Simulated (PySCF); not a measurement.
Gas-phase reaction: 2 CH3GeH3 + 4 GeH2 = 3 Ge2H6 + 2 CH

Method: PySCF energies plus ideal-gas RRHO corrections (1 bar). † marks an energy on the PBE0/def2-TZVP geometry and frequencies. Open shells (unrestricted): CH (multiplicity 2); the rest are closed-shell singlets. Spin-orbit splitting is ignored; it lowers the true energy and changes the entropy of CH. Ge: all electrons, no relativistic terms. GeH2: computed as isolated molecules; such fragments, hydroxides, amides, oligomers or adducts are transient or little studied in the gas. Warning, spin contamination: CH (BLYP/def2-TZVP†, PBE/def2-TZVP†, PBE0/def2-QZVP†, r2SCAN/def2-TZVP†).

PBE/def2-TZVP† gives ΔH°(298 K) = 601 kJ.

Task: What do r2SCAN/def2-TZVP†, BLYP/def2-TZVP†, PBE0/def2-QZVP† give?

Result: r2SCAN/def2-TZVP†: 506 kJ; BLYP/def2-TZVP†: 628 kJ; PBE0/def2-QZVP†: 557 kJ. For scale, ΔH°(298 K) is 601 kJ at this level, 578 kJ at ωB97M-V/def2-TZVP†, and runs from 506 to 628 kJ over the 13 levels computed.
